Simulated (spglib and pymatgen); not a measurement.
## CrReO4: a form to analyse

The cell below is in an arbitrary setting: basis, origin, orientation and order of atoms are not standard.

```
CrReO4
1.0
    0.00000    -5.77837     0.00000
    4.89568     2.88918    -4.74761
    4.70621     2.88918     0.00000
Cr O Re
2 8 2
Direct
  0.22754   0.66473   0.36629
  0.70074   0.65033   0.32709
  0.34794   0.85993   0.93489
  0.87094   0.85993   0.93489
  0.05734   0.45513   0.75849
  0.58034   0.45513   0.75849
  0.08044   0.37093   0.36589
  0.37274   0.97413   0.34729
  0.84784   0.94413   0.32749
  0.55554   0.34093   0.34609
  0.74234   0.15753   0.34669
  0.18594   0.15753   0.34669
```

### Question
Find the space group, the conventional cell and the occupied Wyckoff positions.

### Answer
Monoclinic, point group 2/m, Pearson symbol mS24; the primitive cell holds 12 atoms. Sites, in one of the equivalent choices of origin:

Space group C2/m (No. 12); a = 9.4124 Å, b = 5.7784 Å, c = 4.7514 Å, α = γ = 90.00°, β = 92.29°

```csv
atom,site,symmetry,x,y,z
Cr,4i,m,0.2366,0.0000,0.5072
Re,4g,2,0.0000,0.2782,0.0000
O,4i,m,0.0914,0.0000,0.8166
O,4i,m,0.3837,0.0000,0.2134
O,8j,1,0.1453,0.2615,0.2976
```

Coordinates from mp-31628 of the Materials Project (computed, not measured). Analysis: spglib and pymatgen, 0.01 Å.
